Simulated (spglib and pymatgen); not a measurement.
```cif
data_Cs12Ge4O14
_chemical_formula_sum 'Cs12 Ge4 O14'
_space_group_name_H-M_alt 'P21/c'
_space_group_IT_number 14
_space_group_name_Hall '-P 2ybc'
_cell_length_a 7.22810
_cell_length_b 9.83758
_cell_length_c 12.12290
_cell_angle_alpha 90.000
_cell_angle_beta 125.437
_cell_angle_gamma 90.000
loop_
_atom_site_label
_atom_site_type_symbol
_atom_site_symmetry_multiplicity
_atom_site_Wyckoff_symbol
_atom_site_fract_x
_atom_site_fract_y
_atom_site_fract_z
_atom_site_occupancy
Cs1 Cs 4 e 0.39010 0.22000 0.27580 1
Cs2 Cs 4 e 0.02640 0.14590 0.41030 1
Cs3 Cs 4 e 0.79250 0.02540 0.04440 1
Ge1 Ge 4 e 0.66970 0.36670 0.12460 1
O1 O 2 d 0.50000 0.00000 0.50000 1
O2 O 4 e 0.26800 0.92110 0.21900 1
O3 O 4 e 0.49550 0.22100 0.06470 1
O4 O 4 e 0.08490 0.84340 0.37170 1
```

Q: Which lines does a powder of this crystal give with Co Kα radiation (λ = 1.79026 Å)?

A: Simulated powder pattern, Co Kα, λ = 1.79026 Å (kinematic, ideal powder, no thermal factors, no anomalous dispersion; the 30 strongest lines at most, above 1 %, up to 2θ = 90°):

| 2θ (°) | I/Imax (%) | hkl |
|---|---|---|
| 27.43 | 22 | (120) |
| 27.66 | 19 | (-1 2 2) |
| 29.77 | 72 | (022) |
| 30.60 | 99 | (-2 1 2) |
| 32.21 | 75 | (-2 1 1) |
| 32.60 | 16 | (-2 1 3) |
| 33.32 | 100 | (-1 2 3)+(013) |
| 33.43 | 98 | (031) |
| 34.49 | 76 | (102) |
| 35.04 | 32 | (-1 0 4) |
| 35.80 | 23 | (-2 2 2) |
| 36.11 | 35 | (-2 0 4) |
| 36.13 | 31 | (112) |
| 36.41 | 36 | (130) |
| 36.66 | 69 | (-1 1 4) |
| 37.21 | 36 | (-2 2 1) |
| 40.85 | 53 | (131) |
| 41.50 | 25 | (220) |
| 44.77 | 24 | (-2 3 3) |
| 46.46 | 13 | (140) |
| 50.50 | 17 | (-3 1 5) |
| 55.87 | 13 | (133)+(-3 3 2) |
| 56.37 | 18 | (-1 3 5)+(-1 4 4) |
| 57.45 | 25 | (-1 5 2) |
| 60.20 | 18 | (124) |
| 61.82 | 19 | (044) |
| 62.91 | 13 | (311) |
| 63.72 | 18 | (-4 2 4) |
| 63.91 | 18 | (-3 4 4) |
| 71.98 | 15 | (161) |

The structure is the DFT-relaxed one (GGA, GGA+U or r2SCAN) of Materials Project entry mp-1178450. Analysis: spglib and pymatgen, 0.01 Å.
